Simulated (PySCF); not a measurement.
Gas-phase reaction: 3 H₂SiNH + Si₂H₅ → 3 NH₃ + 5 SiH

Method: PySCF energies (xtb for GFN2) plus ideal-gas RRHO corrections (1 bar). † marks an energy on the PBE0/def2-TZVP geometry and frequencies; other levels use their own. MP2 and CCSD(T) freeze the core. 6-31G* has spherical d functions here. Open shells (unrestricted): Si₂H₅ (multiplicity 2), SiH (multiplicity 2); the rest are closed-shell singlets. GFN2 has no spin-polarisation term. Spin-orbit splitting is ignored; it lowers the true energy and changes the entropy of SiH. B3LYP is the form with VWN-RPA correlation. H₂SiNH, Si₂H₅: computed as isolated molecules; such fragments, hydroxides, amides, oligomers or adducts are transient or little studied in the gas. MP2 isn't extrapolated to the basis-set limit. CCSD(T) isn't extrapolated to the basis-set limit. Warning, large T1 diagnostic: H₂SiNH, SiH (CCSD(T)/def2-SVP†, CCSD(T)/def2-TZVPP†).

```
level                ΔH°(298 K), kJ
-------------------  --------------
B3LYP/6-31G*                    934
CCSD(T)/def2-SVP†               894
CCSD(T)/def2-TZVPP†             958
GFN2-xTB                        ___
MP2/def2-SVP†                   ___
PBE0/def2-QZVP†                 ___
PBE0/def2-TZVP                  ___
r2SCAN/def2-TZVP†              1075
```

Q: What belongs in the gaps?

A: 
- GFN2-xTB, ΔH°(298 K), kJ: 1584
- MP2/def2-SVP†, ΔH°(298 K), kJ: 980
- PBE0/def2-QZVP†, ΔH°(298 K), kJ: 978
- PBE0/def2-TZVP, ΔH°(298 K), kJ: 987
